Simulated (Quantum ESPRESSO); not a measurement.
## Band energies of MgSe

```
MgSe
1.0
    0.00000     2.72576     2.72576
    2.72576     0.00000     2.72576
    2.72576     2.72576     0.00000
Mg Se
1 1
Direct
  0.00000   0.00000   0.00000
  0.50000   0.50000   0.50000
```

PBE (pw.x of Quantum ESPRESSO, ONCV potentials, scalar-relativistic); path ΓXWKΓLUWLK,UX; energies in eV from the valence-band maximum.

```csv
k (1/Å),point,band 9,band 10,band 11,band 12,band 13,band 14,band 15,band 16
0.00,Γ,-42.15,-12.94,0.00,0.00,0.00,2.60,7.45,7.45
0.52,,-42.15,-12.40,-2.48,-0.91,-0.91,4.36,5.35,7.09
1.15,X,-42.15,-11.51,-4.25,-1.78,-1.78,1.82,3.99,11.74
1.73,W,-42.15,-11.47,-3.31,-3.31,-2.55,4.55,7.00,7.59
2.14,K,-42.15,-11.51,-3.76,-3.33,-1.43,3.06,6.30,8.97
2.44,,-42.15,-11.73,-3.96,-2.82,-0.83,4.34,7.25,7.38
3.05,,-42.15,-12.75,-1.50,-0.44,-0.03,3.95,6.87,7.77
3.36,Γ,-42.15,-12.94,0.00,0.00,0.00,2.60,7.45,7.45
3.56,,-42.15,-12.86,-0.86,-0.07,-0.07,3.31,7.18,7.63
4.16,,-42.15,-11.96,-4.59,-0.53,-0.53,3.91,6.28,6.28
4.36,L,-42.15,-11.82,-4.94,-0.58,-0.58,3.83,6.12,6.12
4.66,,-42.15,-11.72,-4.65,-1.73,-0.85,4.43,5.73,6.89
5.06,U,-42.15,-11.51,-3.76,-3.33,-1.43,3.06,6.30,8.97
5.27,,-42.15,-11.49,-3.65,-3.25,-1.97,3.80,6.51,7.90
5.47,W,-42.15,-11.47,-3.31,-3.31,-2.55,4.55,7.00,7.59
5.88,,-42.15,-11.65,-4.42,-2.22,-1.21,4.76,5.43,7.78
6.29,L,-42.15,-11.82,-4.94,-0.58,-0.58,3.83,6.12,6.12
6.37,,-42.15,-11.81,-4.92,-0.71,-0.60,3.98,5.95,6.19
6.90,,-42.15,-11.53,-3.83,-3.29,-1.33,3.28,6.74,8.58
6.99,K,-42.15,-11.51,-3.76,-3.33,-1.43,3.06,6.30,8.97
6.99,U,-42.15,-11.51,-3.76,-3.33,-1.43,3.06,6.30,8.97
7.40,X,-42.15,-11.51,-4.25,-1.78,-1.78,1.82,3.99,11.74
```

The PBE gap is indirect, 1.82 eV, from Γ to X; the smallest direct gap is 2.60 eV.

Spin-orbit splittings are left out.

Geometry relaxed with PBEsol.
